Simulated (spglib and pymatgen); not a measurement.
# YbCuSi: one structure

The cell below is in an arbitrary setting: basis, origin, orientation and order of atoms are not standard.

```cif
data_Cu2Si2Yb2
_chemical_formula_sum 'Cu2 Si2 Yb2'
_space_group_name_H-M_alt 'P 1'
_space_group_IT_number 1
_cell_length_a 9.04137
_cell_length_b 9.04137
_cell_length_c 8.06708
_cell_angle_alpha 26.844
_cell_angle_beta 26.844
_cell_angle_gamma 46.041
loop_
_space_group_symop_operation_xyz
  'x, y, z'
loop_
_atom_site_label
_atom_site_type_symbol
_atom_site_fract_x
_atom_site_fract_y
_atom_site_fract_z
_atom_site_occupancy
Cu1 Cu 0.56572 0.12864 0.90752 1
Cu2 Cu 0.23239 0.46198 0.40752 1
Si1 Si 0.23239 0.46198 0.90752 1
Si2 Si 0.56572 0.12864 0.40752 1
Yb1 Yb 0.89906 0.79531 0.15752 1
Yb2 Yb 0.89906 0.79531 0.65752 1
```

Task: Reduce this cell to its standard setting and name the space group.

Result: Hexagonal, point group 6/mmm, Pearson symbol hP6; the primitive cell holds 6 atoms. Sites, in one of the equivalent choices of origin:

Space group P6₃/mmc (No. 194); a = b = 4.0827 Å, c = 8.0671 Å, α = β = 90.00°, γ = 120.00°

```csv
atom,site,symmetry,x,y,z
Yb,2a,-3m.,0.0000,0.0000,0.0000
Si,2c,-6m2,0.3333,0.6667,0.2500
Cu,2d,-6m2,0.6667,0.3333,0.2500
```

Structure: Materials Project mp-8124, relaxed with DFT. (spglib and pymatgen; tolerance 0.01 Å.)
